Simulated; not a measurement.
**Sr on Al(110): change of the work function**

Aim: the work function of Al(110) at several coverages of Sr (longbridge site), and the dipole that each adsorbate carries.

Main program and level: unnamed code; plane-wave DFT, PBE-D3(BJ), built-in PAW, in the first sound run; inputs show where later runs differ.

## (1) The structure

The cell holds 5 atoms: 5 Al. Cell: a = 4.050 Å, b = 2.864 Å, c = 23.728 Å, α = 90.0°, β = 90.0°, γ = 90.0°. Vacuum lies along c.

## (2) The clean slab

The bare slab comes first, as the zero from which every change is counted. The two lowest layers are held at bulk places and the upper ones relax. The dipole correction removes the false field that a one-sided slab makes across the periodic vacuum, so each face gets a flat vacuum level of its own.

File input.yaml:

```yaml
crystal:
  lattice:
    - [4.05, 0.0, 0.0]
    - [0.0, 2.8637824638, 0.0]
    - [0.0, 0.0, 23.7275649276]
  atoms:
    - { symbol: Al, position: [0.0, 0.0, 0.3793056737] }
    - { symbol: Al, position: [0.5, 0.5, 0.4396528368] }
    - { symbol: Al, position: [0.0, 0.0, 0.5] }
    - { symbol: Al, position: [0.5, 0.5, 0.5603471632] }
    - { symbol: Al, position: [0.0, 0.0, 0.6206943263] }
kpoints:
  mp_grid: { grid: [8, 10, 1] }
hamiltonian:
  xc: pbe
  dispersion: d3bj
scf:
  occupations: { method: fermi_dirac, width: 0.1 }
  convergence: { dr2_threshold: 1.0e-08 }
efield:
  axis: 3
  dipole_correction: true
  ramp_position: 0.97
  ramp_width: 0.06
relax:
  f_tol: 0.02
  max_steps: 60
  constraints: [{ sites: [0, 1] }]
output:
  write_potential: true
  write_density: true
  volumetric_format: npy
```

Command:

```console
dft run input.yaml --threads 4 --pin off --max-ram 6144MiB --backend cpu --events-out ev --progress --plain --runs-dir out
```

Numbers of over 12 decimals in the logs are rounded to 6 here.

What it wrote:

```text
Engine: dft, aarch64-unknown-linux-gnu
Pseudopotentials: kind: paw
Pseudopotential: Al, paw, valence charge 3, recommended cutoff 420 eV (normal), Al.paw
Functional definition: PBE
  parameter kappa = 0.804
  parameter beta = 0.066725
  exchange = pbe_x(kappa = kappa, mu = beta*pi^2/3)
  correlation = pbe_c(beta = beta)
Crystal: 5 atoms, lattice volume = 275.200 Å³
Basis set: ecut = 420 eV, 5383 PW (Γ), exchange–correlation on 60×40×320 points (8 copies of the dense FFT grid, shifted against one another)
Bands: 13, of which v1, the nominal top of the filled ones, is band 8 counted from 1 (7 counted from 0)
Symmetry: 4 space group operations
k-points: 30 of 80
Non-local potential: Al, projectors of the file, l = 0: 2, l = 1: 2, l = 2: 1
PAW form: soft (Blöchl's): semilocal exchange-correlation on the pseudo side does not see the compensation charge
PAW one-centre angular grid: Al, 110 points (default); XC on 64 Gauss nodes
Initial density: superposition of atomic densities (neutral atoms: chi_scale 0, normalization atom), corrected by the library's trained network
Initial wavefunctions: pseudopotential atomic-orbital guess
Functional: x = pbe(κ = 0.804, μ = 0.219515), c = pbe(β = 0.066725)
SCF iter   1: F=—  HF=-2687.246940 eV  |F-HF|=—  |Δ(HF+E_count)|=         —  Δρ=1.03e-3  dr2=5.06e-3  ethr=1.77e-3  p=0.000 e·Å  D=8.51e-15 V/Å  ΔV_dip=-0.00 eV  dr2_dipole=9.03e-11  V_vac-E_F(+/−)=3.92/3.92 eV  ⟨swp⟩=8.9  Hψ=3210  notcnv=0
efield: sawtooth ramp at fractional position 0.9700 (set: `efield.ramp_position`, or a place that a band, a saddle search or an elastic batch's reference lends), width 0.0600; the density the first Hamiltonian is built on has a dipole p = 0.000 e·Å; the dipole correction subtracts the counter field D = 8.51e-15 V/Å, which shifts the + side's vacuum level by -0.00 eV against the − side's; the planar-averaged density in the ramp window peaks in size at 5.3e-6 e/Å³
preconditioner: auto → LDOS  [metal: Δε(μ)=0.036 eV  Ē_g=6.210 eV  σ=0.100 eV  W_gap=0.09  n_scr=22 (ndim 8)  ℏωp=8.7 eV  f_vac=0.557  D(μ)=2.53/eV (n_scr^D=8)  β→1.0]
SCF iter   2: F=—  HF=-2687.247338 eV  |F-HF|=—  |Δ(HF+E_count)|=   3.98e-4  Δρ=2.65e-4  dr2=3.50e-4  ethr=3.37e-5  p=0.000 e·Å  D=1.17e-5 V/Å  ΔV_dip=-0.00 eV  dr2_dipole=5.25e-12  V_vac-E_F(+/−)=3.98/3.98 eV  ⟨swp⟩=2.4  Hψ=909  notcnv=0
SCF iter   3: F=—  HF=-2687.247465 eV  |F-HF|=—  |Δ(HF+E_count)|=   1.27e-4  Δρ=7.90e-5  dr2=3.11e-5  ethr=2.34e-6  p=0.000 e·Å  D=4.50e-6 V/Å  ΔV_dip=-0.00 eV  dr2_dipole=3.13e-11  V_vac-E_F(+/−)=3.99/3.99 eV  ⟨swp⟩=2.5  Hψ=681  notcnv=0
SCF iter   4: F=—  HF=-2687.247562 eV  |F-HF|=—  |Δ(HF+E_count)|=   9.73e-5  Δρ=2.01e-5  dr2=1.89e-6  ethr=2.07e-7  p=0.000 e·Å  D=7.17e-7 V/Å  ΔV_dip=-0.00 eV  dr2_dipole=1.03e-11  V_vac-E_F(+/−)=3.98/3.98 eV  ⟨swp⟩=2.6  Hψ=662  notcnv=0
SCF iter   5: F=—  HF=-2687.247571 eV  |F-HF|=—  |Δ(HF+E_count)|=   9.33e-6  Δρ=5.24e-6  dr2=1.43e-7  ethr=1.26e-8  p=0.000 e·Å  D=1.89e-7 V/Å  ΔV_dip=-0.00 eV  dr2_dipole=4.85e-13  V_vac-E_F(+/−)=3.99/3.99 eV  ⟨swp⟩=2.6  Hψ=642  notcnv=0
SCF iter   6: F=-2687.247572 eV  HF=-2687.247572 eV  |F-HF|=1.02e-8  |Δ(HF+E_count)|=   2.37e-7  Δρ=9.00e-7  dr2=5.63e-9  ethr=6.67e-11  p=-0.000 e·Å  D=-3.85e-8 V/Å  ΔV_dip=0.00 eV  dr2_dipole=1.56e-13  V_vac-E_F(+/−)=3.99/3.99 eV  ⟨swp⟩=7.9  Hψ=2832  notcnv=0
SCF 1 converged in 6 iterations: F = -2687.247572 eV  dr2 = 5.63e-9
  greatest PAW one-centre occupation: 0.484 electrons in one spin orbital (limit 2), on the Al atom at site 0 (counted from 0), in its partial waves of l = 0
relax step   1: F+E_penalty+E_count = -2687.24757153 eV  Δ(F+E_penalty+E_count) = +0.000e0 eV  max|allowed force component| = 3.062e-1 eV/Å  Δτ_max = 0.0000 Å  (6 SCF iters, accepted)
Initial density: handed on by an earlier stage of this run
Initial wavefunctions: those handed on with the density
iter 1 solved again at ethr=3.25e-4 eV; its pass at ethr=3.10e-3 eV (dr2=4.87e-2 eV) is discarded
SCF iter   1: F=—  HF=-2687.276099 eV  |F-HF|=—  |Δ(HF+E_count)|=         —  Δρ=1.97e-3  dr2=5.40e-2  ethr=3.25e-4  p=-0.000 e·Å  D=-3.95e-8 V/Å  ΔV_dip=0.00 eV  dr2_dipole=2.32e-3  V_vac-E_F(+/−)=4.04/4.04 eV  ⟨swp⟩=1.9  Hψ=2554  notcnv=0
efield: sawtooth ramp at fractional position 0.9700 (set: `efield.ramp_position`, or a place that a band, a saddle search or an elastic batch's reference lends), width 0.0600; the density the first Hamiltonian is built on has a dipole p = -0.000 e·Å; the dipole correction subtracts the counter field D = -3.95e-8 V/Å, which shifts the + side's vacuum level by +0.00 eV against the − side's; the planar-averaged density in the ramp window peaks in size at 6.2e-8 e/Å³
preconditioner: auto → LDOS  [metal: Δε(μ)=0.013 eV  Ē_g=6.320 eV  σ=0.100 eV  W_gap=0.03  n_scr=22 (ndim 8)  ℏωp=8.7 eV  f_vac=0.565  D(μ)=2.50/eV (n_scr^D=8)  β→1.0]
SCF iter   2: F=—  HF=-2687.269206 eV  |F-HF|=—  |Δ(HF+E_count)|=   6.89e-3  Δρ=8.41e-4  dr2=5.75e-3  ethr=3.25e-4  p=0.003 e·Å  D=2.25e-3 V/Å  ΔV_dip=-0.05 eV  dr2_dipole=4.73e-7  V_vac-E_F(+/−)=3.94/3.99 eV  ⟨swp⟩=2.6  Hψ=622  notcnv=0
SCF iter   3: F=—  HF=-2687.268775 eV  |F-HF|=—  |Δ(HF+E_count)|=   4.31e-4  Δρ=1.89e-4  dr2=4.93e-4  ethr=3.83e-5  p=-0.000 e·Å  D=-2.00e-4 V/Å  ΔV_dip=0.00 eV  dr2_dipole=4.15e-5  V_vac-E_F(+/−)=4.01/4.00 eV  ⟨swp⟩=2.4  Hψ=621  notcnv=0
SCF iter   4: F=—  HF=-2687.268769 eV  |F-HF|=—  |Δ(HF+E_count)|=   6.44e-6  Δρ=4.15e-5  dr2=2.18e-5  ethr=3.29e-6  p=-0.000 e·Å  D=-1.06e-4 V/Å  ΔV_dip=0.00 eV  dr2_dipole=5.90e-7  V_vac-E_F(+/−)=4.00/4.00 eV  ⟨swp⟩=2.4  Hψ=612  notcnv=0
SCF iter   5: F=—  HF=-2687.268867 eV  |F-HF|=—  |Δ(HF+E_count)|=   9.85e-5  Δρ=1.14e-5  dr2=6.16e-7  ethr=1.46e-7  p=-0.000 e·Å  D=-2.58e-4 V/Å  ΔV_dip=0.01 eV  dr2_dipole=3.28e-8  V_vac-E_F(+/−)=4.01/4.00 eV  ⟨swp⟩=2.5  Hψ=622  notcnv=0
SCF iter   6: F=—  HF=-2687.268874 eV  |F-HF|=—  |Δ(HF+E_count)|=   6.26e-6  Δρ=2.70e-6  dr2=5.65e-8  ethr=4.10e-9  p=-0.000 e·Å  D=-2.92e-4 V/Å  ΔV_dip=0.01 eV  dr2_dipole=1.43e-9  V_vac-E_F(+/−)=4.01/4.00 eV  ⟨swp⟩=2.3  Hψ=658  notcnv=0
SCF iter   7: F=-2687.268874 eV  HF=-2687.268874 eV  |F-HF|=1.04e-8  |Δ(HF+E_count)|=   8.13e-8  Δρ=5.23e-7  dr2=1.38e-9  ethr=6.67e-11  p=-0.000 e·Å  D=-3.05e-4 V/Å  ΔV_dip=0.01 eV  dr2_dipole=3.82e-11  V_vac-E_F(+/−)=4.01/4.00 eV  ⟨swp⟩=9.8  Hψ=2606  notcnv=0
SCF 2 converged in 7 iterations: F = -2687.268874 eV  dr2 = 1.38e-9
relax step   2: F+E_penalty+E_count = -2687.26887377 eV  Δ(F+E_penalty+E_count) = -2.130e-2 eV  max|allowed force component| = 8.229e-2 eV/Å  Δτ_max = 0.1757 Å  (7 SCF iters, accepted)
SCF iter   1: F=—  HF=-2687.270782 eV  |F-HF|=—  |Δ(HF+E_count)|=         —  Δρ=4.23e-4  dr2=3.44e-3  ethr=9.42e-5  p=-0.000 e·Å  D=-3.05e-4 V/Å  ΔV_dip=0.01 eV  dr2_dipole=1.10e-4  V_vac-E_F(+/−)=4.00/3.99 eV  ⟨swp⟩=2.0  Hψ=1261  notcnv=0
efield: sawtooth ramp at fractional position 0.9700 (set: `efield.ramp_position`, or a place that a band, a saddle search or an elastic batch's reference lends), width 0.0600; the density the first Hamiltonian is built on has a dipole p = -0.000 e·Å; the dipole correction subtracts the counter field D = -3.05e-4 V/Å, which shifts the + side's vacuum level by +0.01 eV against the − side's; the planar-averaged density in the ramp window peaks in size at 6.8e-8 e/Å³
preconditioner: auto → LDOS  [metal: Δε(μ)=0.043 eV  Ē_g=6.277 eV  σ=0.100 eV  W_gap=0.11  n_scr=22 (ndim 8)  ℏωp=8.7 eV  f_vac=0.562  D(μ)=2.45/eV (n_scr^D=8)  β→1.0]
SCF iter   2: F=—  HF=-2687.270244 eV  |F-HF|=—  |Δ(HF+E_count)|=   5.38e-4  Δρ=1.94e-4  dr2=3.10e-4  ethr=2.30e-5  p=-0.001 e·Å  D=-5.56e-4 V/Å  ΔV_dip=0.01 eV  dr2_dipole=4.54e-6  V_vac-E_F(+/−)=4.01/4.00 eV  ⟨swp⟩=2.1  Hψ=777  notcnv=0
SCF iter   3: F=—  HF=-2687.270248 eV  |F-HF|=—  |Δ(HF+E_count)|=   3.88e-6  Δρ=4.55e-5  dr2=3.25e-5  ethr=2.06e-6  p=-0.000 e·Å  D=-1.68e-4 V/Å  ΔV_dip=0.00 eV  dr2_dipole=4.06e-6  V_vac-E_F(+/−)=4.00/4.00 eV  ⟨swp⟩=2.1  Hψ=627  notcnv=0
SCF iter   4: F=—  HF=-2687.270326 eV  |F-HF|=—  |Δ(HF+E_count)|=   7.80e-5  Δρ=1.09e-5  dr2=1.70e-6  ethr=2.17e-7  p=-0.000 e·Å  D=-2.22e-4 V/Å  ΔV_dip=0.01 eV  dr2_dipole=1.31e-8  V_vac-E_F(+/−)=4.00/4.00 eV  ⟨swp⟩=2.1  Hψ=588  notcnv=0
SCF iter   5: F=—  HF=-2687.270335 eV  |F-HF|=—  |Δ(HF+E_count)|=   8.96e-6  Δρ=2.75e-6  dr2=3.79e-8  ethr=1.13e-8  p=-0.000 e·Å  D=-1.77e-4 V/Å  ΔV_dip=0.00 eV  dr2_dipole=1.09e-9  V_vac-E_F(+/−)=4.00/4.00 eV  ⟨swp⟩=2.3  Hψ=600  notcnv=0
SCF iter   6: F=-2687.270335 eV  HF=-2687.270335 eV  |F-HF|=3.62e-9  |Δ(HF+E_count)|=   6.57e-8  Δρ=5.24e-7  dr2=2.82e-9  ethr=6.67e-11  p=-0.000 e·Å  D=-1.63e-4 V/Å  ΔV_dip=0.00 eV  dr2_dipole=7.35e-11  V_vac-E_F(+/−)=4.00/4.00 eV  ⟨swp⟩=10.0  Hψ=2625  notcnv=0
SCF 3 converged in 6 iterations: F = -2687.270335 eV  dr2 = 2.82e-9
relax step   3: F+E_penalty+E_count = -2687.27033486 eV  Δ(F+E_penalty+E_count) = -1.461e-3 eV  max|allowed force component| = 7.115e-3 eV/Å  Δτ_max = 0.0236 Å  (6 SCF iters, accepted)
NSCF: frozen V_eff on 30 k-points
the band table was solved once a step of the walk had ended and its energy, with any forces and stress, was formed, with the checks that follow a solve (3831 applications of the Hamiltonian). They found nothing against the state; the energy, forces and stress were not computed again (output.eigenvalues in the input reference)
WARN: The output density's exchange-correlation potential varies sharply where the density is thin. Do not read a vacuum level from v_tot or v_xc, or from such a field of the output density. On a cell that repeats whose density bears no net charge and no dipole along the vacuum's axis use v_es (v_loc + v_h of the components); under efield.dipole_correction with no amplitude use v_es + v_field, which holds any externa [...]
SCF converged after 6 iterations
Free energy (F): -2687.270335 eV
Harris-Foulkes:  -2687.270335 eV  (|F-HF|=3.62e-9)
Internal energy: -2687.192055 eV  (E = F + TS)
E sigma→0 (E₀):  -2687.231195 eV
Entropy (-TS):   -0.078280 eV (-15.656 meV/atom)
Fermi energy:    -0.332902 eV
Dipole field:    D = -0.000173 V/Å  (p = -0.000263 e·Å, saw-weighted, corrected)
Work function:   Φ+ = 4.0025 eV   Φ− = 3.9984 eV
Levels:          The Fermi level and band energies are counted from a zero that moves with the ramp; work functions are not
--- Per-component energies (eV) ---
  E_band       = -67.521835
  E_kinetic    = 107.665972
  E_local      = -3348.772536  (includes V_loc(G=0)·N_el)
  E_nonlocal   = 52.616808
  E_hartree    = 1639.415108
  E_xc         = -194.866466
  E_vxc        = -139.632022  (∫ρ·V_xc dr)
  E_paw        = -2336.559303  (= ΣΔE_a)
  E_vpaw       = -18.230020  (= ΣTr[D̂ρ^β])
  E_aug_tail   = -0.000011  (compensation charges beyond the density's cutoff)
  E_efield     = 0.000000  (sawtooth field / dipole correction)
  E_vefield    = -0.000128  (∫n·V_field dr)
  E_ewald      = 1394.450109
  E_disp       = -1.141735  (pairwise vdW)
  E_smearing   = -0.078280  (= −TS)
  E_closure    = -0.000000  (closes the sum)
  Σ components = -2687.270335   (vs F -2687.270335, Δ=0.00e0)
--- Forces (eV/Å), atoms counted from 1 ---
  atom   1  Al     0.00000000     0.00000000     0.20727426
  atom   2  Al     0.00000000     0.00000000    -0.21579614
  atom   3  Al     0.00000000     0.00000000     0.00278792
  atom   4  Al     0.00000000     0.00000000     0.00711454
  atom   5  Al     0.00000000     0.00000000    -0.00137609
  max |Σ_I F_I| component: 4.49e-6 eV/Å
--- Band table (eV; the first three rows and the last of 30) ---
  k-point 0: bands = [... 4 lower, -2.9078, -1.4995, -1.2427, -1.0571, 0.3267, 1.3798, 1.7862, 3.0285, ... 1 higher]
  k-point 1: bands = [... 4 lower, -2.7430, -1.3301, -1.0779, -0.8993, 0.4918, 1.5448, 1.9273, 2.8110, ... 1 higher]
  k-point 2: bands = [... 4 lower, -2.2484, -0.9154, -0.5837, -0.5220, 0.4000, 0.9178, 1.7333, 2.0396, ... 1 higher]
  k-point 29: bands = [... 4 lower, -3.0824, -3.0389, -2.8541, -1.7317, -1.0794, 0.0092, 0.3294, 0.5093, ... 1 higher]
--- Relaxed structure (3 steps of the walk, 3 accepted, 0 SCFs on fresh bases) ---
  F+E_penalty+E_count = -2687.27033486 eV   max|allowed force component| = 7.115e-3 eV/Å
  atoms:
    - { symbol: Al, position: [0.0, 0.0, 0.3793056737] }
    - { symbol: Al, position: [0.5, 0.5, 0.4396528368] }
    - { symbol: Al, position: [0.0, 0.0, 0.497575] }
    - { symbol: Al, position: [0.5, 0.5, 0.558916] }
    - { symbol: Al, position: [0.0, 0.0, 0.614152] }
```

Run time: 7.9 s. Hardware: 4 threads of Arm Neoverse V1, shared host; peak memory 0.56 GiB.

Relaxation path:

| step | energy less that of the first step (eV) | largest force component (eV/Å) |
| --- | --- | --- |
| 1 | 0.0000 | 0.3062 |
| 2 | -0.0213 | 0.0823 |
| 3 | -0.0228 | 0.0071 |

Forces are held to the 4 operations that the run works with; a distortion that breaks them can't arise in this run.

The atoms that moved most (Å):

| atom | dx | dy | dz | length |
| --- | --- | --- | --- | --- |
| Al5 | 0.000 | 0.000 | -0.155 | 0.155 |
| Al3 | 0.000 | 0.000 | -0.058 | 0.058 |
| Al4 | 0.000 | 0.000 | -0.034 | 0.034 |

This step gave:

```yaml
energy_at_zero_smearing: -2687.2312 eV
work_function_upper_face: 4.002 eV
dipole_along_the_normal: -2.63e-4 e·Å
```

Running mean over 1.432 Å of the planar mean; the ramp of the sawtooth is left out. Electron's electrostatic potential energy less the Fermi level against z:

| z (Å) | electron's electrostatic potential energy less the Fermi level (eV) |
| --- | --- |
| 3.0 | 4.00 |
| 3.5 | 4.00 |
| 4.0 | 4.00 |
| 4.5 | 4.00 |
| 5.0 | 4.00 |
| 5.5 | 3.99 |
| 6.0 | 3.96 |
| 6.5 | 3.88 |
| 7.0 | 3.59 |
| 7.5 | 2.69 |
| 8.0 | 0.669 |
| 8.5 | -1.67 |
| 9.0 | -3.65 |
| 9.5 | -4.48 |
| 10.0 | -4.69 |
| 10.5 | -4.86 |
| 11.0 | -4.95 |
| 11.5 | -4.94 |
| 12.0 | -4.76 |
| 12.5 | -4.68 |
| 13.0 | -4.80 |
| 13.5 | -5.09 |
| 14.0 | -5.02 |
| 14.5 | -4.25 |
| 15.0 | -2.12 |
| 15.5 | 0.306 |
| 16.0 | 2.47 |
| 16.5 | 3.52 |
| 17.0 | 3.85 |
| 17.5 | 3.96 |
| 18.0 | 3.99 |
| 18.5 | 4.00 |
| 19.0 | 4.00 |
| 19.5 | 4.00 |
| 20.0 | 4.00 |
| 20.5 | 4.00 |

The relaxation took 3 steps and lowered the energy by 0.023 eV; the largest force on the free atoms ends at 0.0071 eV/Å.

The work function of the upper face is 4.00 eV.

[end of part 1 of 5]

[Logs are printed without paths, hosts, clocks, repeated set-up lines and the standing remarks that a program may print on its own settings, such as how far it seeks lower states.]

[Hosts, paths, dates, database ids (printed as entryN), source tags and the programs' standing remarks are cut or masked in the printed files.]

[Maps of the electrostatic potential energy from the program leave out the sawtooth potential of an applied field or a dipole correction, so their vacuum need not be flat; planar profiles and work functions include it.]
